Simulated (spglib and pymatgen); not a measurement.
**Tb2Si3Rh in P6₃/mmc**

Space group P6₃/mmc (No. 194); a = 8.143 Å, b = 8.143 Å, c = 7.977 Å, α = 90.00°, β = 90.00°, γ = 120.00°

```
atom  site  symmetry       x       y       z
----  ----  --------  ------  ------  ------
Tb      2b      -6m2  0.0000  0.0000  0.2500
Tb      6h       mm2  0.5072  0.0144  0.2500
Si     12k       .m.  0.3340  0.1670  0.0003
Rh      4f       3m.  0.3333  0.6667  0.0284
```

Problem. Expand the sites to the full conventional cell.

Solution. 24 atoms, in fractional coordinates:

```json
[
 {"atom": "Tb", "x": "0.0000", "y": "0.0000", "z": "0.2500"},
 {"atom": "Tb", "x": "0.0000", "y": "0.0000", "z": "0.7500"},
 {"atom": "Tb", "x": "0.0144", "y": "0.5072", "z": "0.7500"},
 {"atom": "Tb", "x": "0.4928", "y": "0.5072", "z": "0.7500"},
 {"atom": "Tb", "x": "0.4928", "y": "0.9856", "z": "0.7500"},
 {"atom": "Tb", "x": "0.5072", "y": "0.0144", "z": "0.2500"},
 {"atom": "Tb", "x": "0.5072", "y": "0.4928", "z": "0.2500"},
 {"atom": "Tb", "x": "0.9856", "y": "0.4928", "z": "0.2500"},
 {"atom": "Si", "x": "0.1670", "y": "0.3340", "z": "0.5003"},
 {"atom": "Si", "x": "0.1670", "y": "0.3340", "z": "0.9997"},
 {"atom": "Si", "x": "0.1670", "y": "0.8330", "z": "0.5003"},
 {"atom": "Si", "x": "0.1670", "y": "0.8330", "z": "0.9997"},
 {"atom": "Si", "x": "0.3340", "y": "0.1670", "z": "0.0003"},
 {"atom": "Si", "x": "0.3340", "y": "0.1670", "z": "0.4997"},
 {"atom": "Si", "x": "0.6660", "y": "0.8330", "z": "0.5003"},
 {"atom": "Si", "x": "0.6660", "y": "0.8330", "z": "0.9997"},
 {"atom": "Si", "x": "0.8330", "y": "0.1670", "z": "0.0003"},
 {"atom": "Si", "x": "0.8330", "y": "0.1670", "z": "0.4997"},
 {"atom": "Si", "x": "0.8330", "y": "0.6660", "z": "0.0003"},
 {"atom": "Si", "x": "0.8330", "y": "0.6660", "z": "0.4997"},
 {"atom": "Rh", "x": "0.3333", "y": "0.6667", "z": "0.0284"},
 {"atom": "Rh", "x": "0.3333", "y": "0.6667", "z": "0.4716"},
 {"atom": "Rh", "x": "0.6667", "y": "0.3333", "z": "0.5284"},
 {"atom": "Rh", "x": "0.6667", "y": "0.3333", "z": "0.9716"}
]
```

The structure is the DFT-relaxed one (GGA, GGA+U or r2SCAN) of Materials Project entry mp-17036. (spglib and pymatgen; tolerance 0.01 Å.)
